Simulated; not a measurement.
Job for the program: U-CCSD(T)/def2-TZVPP on NaH, a point of a bond scan (R = 1.506 Å).

Input for the program:
```yaml
crystal:
  periodic: [false, false, false]
  atoms:
    - {symbol: Na, position_ang: [-0.00000000, -0.00000000, -0.15682912]}
    - {symbol: H, position_ang: [0.00000000, 0.00000000, 1.34873042]}
basis:
  gaussian:
    orbitals: def2-TZVPP
correlation: {method: ccsd_t, electrons: outside_noble_gas}
scf: {omitted_lower_state_checks: [cluster_reference]}
magnetization: {spin_polarized: true, initial_magnetization: 0}
```

### Question
Give the final energy of this run.

### Answer
-162.3978 hartree (reference determinant -162.3616, T1 diagnostic 0.016).
